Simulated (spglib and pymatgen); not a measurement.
```yaml
crystal:
  lattice:
    - [-4.79406, 5.56961, 2.82950]
    - [4.79406, -5.56961, 2.82950]
    - [4.79406, 5.56961, -2.82950]
  atoms:
    - { symbol: Y, position: [0.86892, 0.76316, 0.63208] }
    - { symbol: Y, position: [0.13108, 0.23684, 0.36792] }
    - { symbol: Y, position: [0.63108, 0.26316, 0.89424] }
    - { symbol: Y, position: [0.36892, 0.73684, 0.10576] }
    - { symbol: Si, position: [0.25000, 0.25000, 0.00000] }
    - { symbol: Si, position: [0.75000, 0.75000, 0.00000] }
    - { symbol: Si, position: [0.51648, 0.25000, 0.26648] }
    - { symbol: Si, position: [0.48352, 0.75000, 0.73352] }
    - { symbol: Si, position: [0.98352, 0.25000, 0.73352] }
    - { symbol: Si, position: [0.01648, 0.75000, 0.26648] }
    - { symbol: Si, position: [0.10751, 0.65242, 0.75993] }
    - { symbol: Si, position: [0.89249, 0.34758, 0.24007] }
    - { symbol: Si, position: [0.39249, 0.15242, 0.54491] }
    - { symbol: Si, position: [0.60751, 0.84758, 0.45509] }
    - { symbol: Ni, position: [0.86584, 0.11201, 0.97785] }
    - { symbol: Ni, position: [0.13416, 0.88799, 0.02215] }
    - { symbol: Ni, position: [0.63416, 0.61201, 0.24617] }
    - { symbol: Ni, position: [0.36584, 0.38799, 0.75383] }
    - { symbol: Ni, position: [0.25000, 0.75000, 0.50000] }
    - { symbol: Ni, position: [0.75000, 0.25000, 0.50000] }
```

Compute the reciprocal basis b1, b2, b3 (a_i·b_j = 2π δ_ij).

rows in 1/Å:
```
0.0000  0.5641  1.1103
0.6553  0.0000  1.1103
0.6553  0.5641  0.0000
```

Zone volume 0.8208 Å⁻³.

Reduce the Γ-centred 5×5×5 Monkhorst–Pack mesh by symmetry and time reversal: how many points are left?

27 of 125.

Structure: Materials Project mp-16914, relaxed with DFT. Analysis: spglib and pymatgen, 0.01 Å.
